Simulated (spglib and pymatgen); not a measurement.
## Sc$_{3}$As$_{2}$ in P4/m

Space group P4/m (No. 83); a = b = 10.364 Å, c = 3.869 Å, α = β = γ = 90.00°

```csv
atom,site,symmetry,x,y,z
Sc,4k,m..,0.1931,0.1350,0.5000
Sc,4j,m..,0.2827,0.3953,0.0000
Sc,2f,2/m..,0.0000,0.5000,0.5000
Sc,1d,4/m..,0.5000,0.5000,0.5000
Sc,1a,4/m..,0.0000,0.0000,0.0000
As,4k,m..,0.4192,0.2537,0.5000
As,4j,m..,0.0499,0.2764,0.0000
```

State what symmetry allows for the dielectric, piezoelectric and elastic tensors.


| Property | Result |
|---|---|
| Point group | 4/m |
| Centre of inversion | yes |
| Chiral (Sohncke) group | no |
| Spontaneous polarisation | forbidden |
| Dielectric tensor | 2 independent; non-zero ε11, ε22, ε33 |
| Piezoelectric tensor | all zero |
| Elastic tensor | 7 independent; non-zero C11, C12, C13, C16, C22, C23, C26, C33, C44, C55, C66 |

(Cartesian frame: a along x, b in the xy plane; Voigt indices.)

The structure is the DFT-relaxed one (GGA, GGA+U or r2SCAN) of Materials Project entry mp-1105852. By spglib and pymatgen, symprec 0.01 Å.
